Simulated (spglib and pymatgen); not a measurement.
**Cs$_{8}$Ta$_{6}$O$_{19}$: a form to analyse**

Cs8Ta6O19: tetragonal, a = 9.9696 Å, b = 9.9696 Å, c = 14.0141 Å, α = 90.00°, β = 90.00°, γ = 90.00°.

Question: Give the spacings of the planes (132) and (3 -1 -2) and the angle between them.

Answer: d(132) = 2.875 Å, d(3 -1 -2) = 2.875 Å, angle between normals 99.7°; both lie in the zone [-2 4 -5].

Question: Compute d for (001) and (3 0 -1) and their interplanar angle.

Answer: d(001) = 14.014 Å, d(3 0 -1) = 3.234 Å, angle between normals 103.3°; both lie in the zone [010].

Question: Compute d for (2 -1 -1) and (0 2 -1) and their interplanar angle.

Answer: d(2 -1 -1) = 4.249 Å, d(0 2 -1) = 4.697 Å, angle between normals 107.5°; both lie in the zone [324].

Coordinates from mp-542069 of the Materials Project (computed, not measured). By spglib and pymatgen, symprec 0.01 Å.
